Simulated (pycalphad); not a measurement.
CALPHAD calculation (pycalphad, COST 507 light-alloy database (1999)), 1 atm. The data set is of 1999 and partly superseded. Phase fractions are per mole of atoms.

### Question
Give the equilibrium state of Al-91.49Zn (wt.%) at 375 K.

### Answer
hcp (Zn), fraction 0.813, with 99.95 Zn wt.%; fcc, fraction 0.187, with 4.4 Zn wt.%.

### Question
Give the equilibrium state of Al-91.49Zn (wt.%) at 675 K.

### Answer
liquid, fraction 0.878, with 93.0 Zn wt.%; fcc, fraction 0.122, with 79.0 Zn wt.%.
